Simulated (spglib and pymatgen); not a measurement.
# Ni$_{6}$SnTe$_{2}$ in I4mm

```cif
data_Ni12Sn2Te4
_chemical_formula_sum 'Ni12 Sn2 Te4'
_space_group_name_H-M_alt 'I4mm'
_space_group_IT_number 107
_space_group_name_Hall 'I 4 -2'
_cell_length_a 3.79495
_cell_length_b 3.79495
_cell_length_c 19.36260
_cell_angle_alpha 90.000
_cell_angle_beta 90.000
_cell_angle_gamma 90.000
loop_
_atom_site_label
_atom_site_type_symbol
_atom_site_symmetry_multiplicity
_atom_site_Wyckoff_symbol
_atom_site_fract_x
_atom_site_fract_y
_atom_site_fract_z
_atom_site_occupancy
Ni1 Ni 2 a 0.00000 0.00000 0.50107 1
Ni2 Ni 4 b 0.00000 0.50000 0.40656 1
Ni3 Ni 4 b 0.00000 0.50000 0.09541 1
Ni4 Ni 2 a 0.00000 0.00000 0.80885 1
Sn1 Sn 2 a 0.00000 0.00000 0.00035 1
Te1 Te 2 a 0.00000 0.00000 0.31623 1
Te2 Te 2 a 0.00000 0.00000 0.67917 1
```

Q: How many optical modes are there at Γ, of which symmetry, and which show in IR and Raman spectra?

A: Point group 4mm, 9 atoms in the primitive cell, 27 modes. Γ = 7A1 + 2B1 + 9E. Acoustic: A1 + E. IR active: 6A1 + 8E. Raman active: 6A1 + 2B1 + 8E. Silent: none. (Labels as in phonopy's character tables, standard setting.)

Q: Which tensor components does the point group allow?

A: 
```
Item                                                                                   Result
------------------------  -------------------------------------------------------------------
Point group                                                                               4mm
Centre of inversion                                                                        no
Chiral (Sohncke) group                                                                     no
Spontaneous polarisation                                                allowed, components z
Dielectric tensor                                       2 independent; non-zero ε11, ε22, ε33
Piezoelectric tensor                          3 independent; non-zero d15, d24, d31, d32, d33
Elastic tensor            6 independent; non-zero C11, C12, C13, C22, C23, C33, C44, C55, C66
```

(Cartesian frame: a along x, b in the xy plane; Voigt indices.)

The structure is the DFT-relaxed one (GGA, GGA+U or r2SCAN) of Materials Project entry mp-1219797. By spglib and pymatgen, symprec 0.01 Å.
